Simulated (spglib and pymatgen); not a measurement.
## Nb$_{5}$Ga$_{4}$ in P6₃/mcm

Space group P6₃/mcm (No. 193); a = b = 7.975 Å, c = 5.456 Å, α = β = 90.00°, γ = 120.00°

```csv
atom,site,symmetry,x,y,z
Nb,4d,3.2,0.3333,0.6667,0.0000
Nb,6g,m2m,0.2800,0.2800,0.7500
Ga,2b,-3.m,0.0000,0.0000,0.0000
Ga,6g,m2m,0.3844,0.3844,0.2500
```

In the conventional cell, repeated periodically, the Nb atom at (0.2800, 0.2800, 0.7500) of the first cell is replaced by Sc; no atom relaxes.

Task: What space group results, and how do the sites split?

Result: Orthorhombic, point group mm2 (order 4, from 24), Pearson symbol oS36. Geometry alone; nothing is said of energy. Sites in one of the equivalent settings:

Space group Amm2 (No. 38); a = 5.456 Å, b = 13.814 Å, c = 7.975 Å, α = β = γ = 90.00°

```
atom  site  symmetry       x       y       z
----  ----  --------  ------  ------  ------
Nb      8f         1  0.2500  0.3333  0.0000
Nb      4d       m..  0.0000  0.1400  0.1400
Nb      4e       m..  0.5000  0.3600  0.3600
Sc      2b       mm2  0.5000  0.5000  0.7800
Nb      2a       mm2  0.0000  0.0000  0.7200
Ga      4c       .m.  0.2500  0.0000  0.0000
Ga      4d       m..  0.0000  0.3078  0.3078
Ga      4e       m..  0.5000  0.1922  0.1922
Ga      2b       mm2  0.5000  0.5000  0.1156
Ga      2a       mm2  0.0000  0.0000  0.3844
```

Structure: Materials Project mp-18032, relaxed with DFT. By spglib and pymatgen, symprec 0.01 Å.
